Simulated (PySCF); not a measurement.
CH6FGaO, neutral, multiplicity 1. Atoms are numbered in the order given.

```xyz
10

Ga    -0.8356     0.0574    -0.0756
H     -1.3230    -0.0358     1.4086
H     -1.4610    -0.5517    -1.3796
F      0.1452     1.5262    -0.3952
C      2.0171    -0.5501     0.7063
O      0.9109    -1.1366    -0.0167
H      2.8955    -1.2059     0.6247
H      1.6961    -0.4923     1.7532
H      2.2226     0.4604     0.3278
H      1.1773    -1.2978    -0.9372
```
Charge 0, spin multiplicity 1.

Geometry: TPSSh-D3(BJ)/def2-SVP. The structure was generated by enumeration; whether it is a known compound was not checked.

These are PBE/def2-TZVP (PySCF) values and carry that method's errors.

Computed frontier levels, gap, dipole moment and polarisability:
| Item | Result |
|---|---|
| highest occupied level | -6.67 eV |
| lowest empty level | -1.06 eV |
| orbital gap | 5.61 eV |
| dipole moment | 0.823 e·Å |
| quadrupole, principal values (traceless, Buckingham form, about the centre of nuclear charge) | -9.66, 0.06, 9.60 D·Å |
| mean static polarisability | 48.7 bohr³ (7.22 Å³) |
| polarisability, principal values | 42.9, 49.1, 54.2 bohr³ |
